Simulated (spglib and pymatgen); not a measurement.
Space group R-3, hexagonal axes (No. 148); a = 7.8363 Å, b = 7.8363 Å, c = 7.9608 Å, α = 90.00°, β = 90.00°, γ = 120.00°

```csv
atom,site,symmetry,x,y,z
Cs,3b,-3.,0.0000,0.0000,0.5000
Br,3a,-3.,0.0000,0.0000,0.0000
F,18f,1,0.0559,0.2165,0.1385
```

### Question
Generate every atomic position in the conventional cell.

### Answer
24 atoms, in fractional coordinates:

```csv
atom,x,y,z
Cs,0.0000,0.0000,0.5000
Cs,0.3333,0.6667,0.1667
Cs,0.6667,0.3333,0.8333
Br,0.0000,0.0000,0.0000
Br,0.3333,0.6667,0.6667
Br,0.6667,0.3333,0.3333
F,0.0559,0.2165,0.1385
F,0.1168,0.5061,0.8052
F,0.1606,0.9441,0.1385
F,0.1727,0.7226,0.5282
F,0.2165,0.1606,0.8615
F,0.2774,0.4502,0.5282
F,0.3892,0.8832,0.8052
F,0.4502,0.1727,0.4718
F,0.4939,0.6108,0.8052
F,0.5061,0.3892,0.1948
F,0.5498,0.8273,0.5282
F,0.6108,0.1168,0.1948
F,0.7226,0.5498,0.4718
F,0.7835,0.8394,0.1385
F,0.8273,0.2774,0.4718
F,0.8394,0.0559,0.8615
F,0.8832,0.4939,0.1948
F,0.9441,0.7835,0.8615
```

Structure: Materials Project mp-541226, relaxed with DFT. Analysis: spglib and pymatgen, 0.01 Å.
